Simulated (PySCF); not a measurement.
Gas-phase reaction: 2 SiH₄ + 4 C₃H₅ (allyl) = 2 CH₃SiH + 5 C₂H₄

Energies from PySCF (xtb for GFN2), thermal terms from the rigid-rotor harmonic-oscillator model, ideal gas at 1 bar. S°(298 K) at PBE0/def2-TZVP differs from the NASA 1993 table for C₃H₅ (allyl) (-17 J/mol/K); whether the harmonic model or the table's entry is off was not settled. † marks an energy on the PBE0/def2-TZVP geometry and frequencies; other levels use their own. 6-31G* has spherical d functions here. Open shells (unrestricted): C₃H₅ (allyl) (multiplicity 2); the rest are closed-shell singlets. GFN2 has no spin-polarisation term. CH₃SiH: computed as isolated molecules; such fragments, hydroxides, amides, oligomers or adducts are transient or little studied in the gas. The harmonic model lacks anharmonicity and excited electronic states, which grow with temperature; levels with a mode under 35 cm⁻¹ are left out. Internal rotation in CH₃SiH is treated as a harmonic vibration of one conformer, which makes the entropy rough. Warning, spin contamination: C₃H₅ (allyl) (HF/6-31G*).

ΔH° and ΔS° at 298 K: GFN2-xTB 11 kJ, 166 J/K; HF/6-31G* 242 kJ, 169 J/K; M06-2X/def2-TZVP† -67 kJ, 177 J/K.

With the heat capacities included, give log10 K (1 bar) at 500, 1000, 1400, 1800, 2000 K from GFN2-xTB, HF/6-31G*, M06-2X/def2-TZVP†.


```csv
T (K),GFN2-xTB,HF/6-31G*,M06-2X/def2-TZVP†
500,7.3,-16.5,16.2
1000,7.1,-4.7,12.1
1400,6.8,-1.6,10.7
1800,6.5,0.1,9.8
2000,6.4,0.6,9.5
```
